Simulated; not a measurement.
Worked example: self-consistent single point of CdS (P3m1, 4 atoms in the cell) in the unnamed code.

Level of theory: PBEsol, PAW files made with PBE (plane waves; the unnamed code).

```yaml
crystal:
  lattice:
    - [2.07621, -3.59610, 0.00000]
    - [2.07621, 3.59610, 0.00000]
    - [0.00000, 0.00000, 6.74016]
  atoms:
    - { symbol: Cd, position: [0.66667, 0.33333, 0.50742] }
    - { symbol: Cd, position: [0.33333, 0.66667, 0.00000] }
    - { symbol: S, position: [0.66667, 0.33333, 0.87700] }
    - { symbol: S, position: [0.33333, 0.66667, 0.37700] }
```

Reference input (self-consistent single point, DFT, PBEsol, plane waves, PAW files made with PBE): basis.ecutwfc = 420 eV; kpoints.mp_grid.grid = 7 7 4; hamiltonian.xc = pbesol; hamiltonian.pseudopotentials = {kind: paw} (the program's default PAW files); scf.occupations.method = fermi_dirac; scf.occupations.width = 0.02 eV. This run's input differs from it in these lines:

Input for the unnamed code:
```diff
@@ -18,3 +18,3 @@
 scf:
-  occupations: { method: fermi_dirac, width: 0.02 eV }
+  occupations: { method: fermi_dirac, width: 1.0 eV }
 output:
```

The program printed (abridged):

```
SCF iter   1: F=—  HF=-18141.748881 eV  |F-HF|=—  |Δ(HF+E_count)|=         —  Δρ=2.19e-2  dr2=3.03e-1  ethr=3.10e-3  ⟨swp⟩=8.7  Hψ=6877  notcnv=0
all-band conjugate gradients solve this SCF's bands
preconditioner: auto → LDOS
SCF iter   2: F=—  HF=-18141.779699 eV  |F-HF|=—  |Δ(HF+E_count)|=   3.08e-2  Δρ=1.81e-2  dr2=2.49e-1  ethr=5.82e-4  ⟨swp⟩=2.0  Hψ=2352  notcnv=0
SCF iter   3: F=—  HF=-18141.688733 eV  |F-HF|=—  |Δ(HF+E_count)|=   9.10e-2  Δρ=4.27e-3  dr2=1.28e-2  ethr=4.79e-4  ⟨swp⟩=2.2  Hψ=1971  notcnv=0
SCF iter   4: F=—  HF=-18141.683935 eV  |F-HF|=—  |Δ(HF+E_count)|=   4.80e-3  Δρ=6.14e-4  dr2=2.85e-4  ethr=2.47e-5  ⟨swp⟩=2.0  Hψ=2059  notcnv=0
SCF iter   5: F=—  HF=-18141.683838 eV  |F-HF|=—  |Δ(HF+E_count)|=   9.68e-5  Δρ=9.45e-5  dr2=1.06e-5  ethr=5.47e-7  ⟨swp⟩=2.7  Hψ=2487  notcnv=0
SCF iter   6: F=—  HF=-18141.683857 eV  |F-HF|=—  |Δ(HF+E_count)|=   1.90e-5  Δρ=2.57e-5  dr2=9.61e-7  ethr=2.04e-8  ⟨swp⟩=2.5  Hψ=2245  notcnv=0
SCF iter   7: F=-18141.683857 eV  HF=-18141.683857 eV  |F-HF|=1.31e-8  |Δ(HF+E_count)|=   8.81e-9  Δρ=4.55e-6  dr2=1.93e-8  ethr=1.92e-10  ⟨swp⟩=9.2  Hψ=6193  notcnv=0
SCF 1 converged in 7 iterations: F = -18141.683857 eV  dr2 = 1.93e-8
Free energy (F): -18141.683857 eV
Internal energy: -18137.926986 eV  (E = F + TS)
E sigma→0 (E₀):  -18139.805422 eV
Entropy (-TS):   -3.756872 eV (-939.218 meV/atom)
Fermi energy:    8.020793 eV
--- Forces (eV/Å), atoms counted from 1 ---
  atom   1  Cd    -0.00000000     0.00000000    -0.27928950
  atom   2  Cd     0.00000000    -0.00000000     0.05028165
  atom   3  S      0.00000000     0.00000000     0.18634561
  atom   4  S      0.00000000    -0.00000000     0.04268908
--- Stress (GPa, compression-positive) ---
        1.642802       0.000000       0.000000
        0.000000       1.642802       0.000000
        0.000000       0.000000       2.644845
  P = ⅓ Tr σ = 1.9768 GPa (19.768 kbar)
  The stress holds the Pulay correction. Without it, at fixed plane waves, as pw.x and ABINIT print it: P = 1.9551 GPa
```

The run converged in 7 iterations. Against the reference run the free energy goes down by 279 meV/atom, the pressure goes from -1.03 to 1.98 GPa and the largest force goes from 0.339 to 0.279 eV/Å.

The starting cell has typed, rounded lattice constants, without a prior relaxation at this level. Its lattice was rescaled by up to half a per cent. One atom was moved a little off its site on purpose. The unnamed code's pressure includes its estimate of the finite-basis (Pulay) stress. A gap is left out here, as mesh or smearing make it unsure.
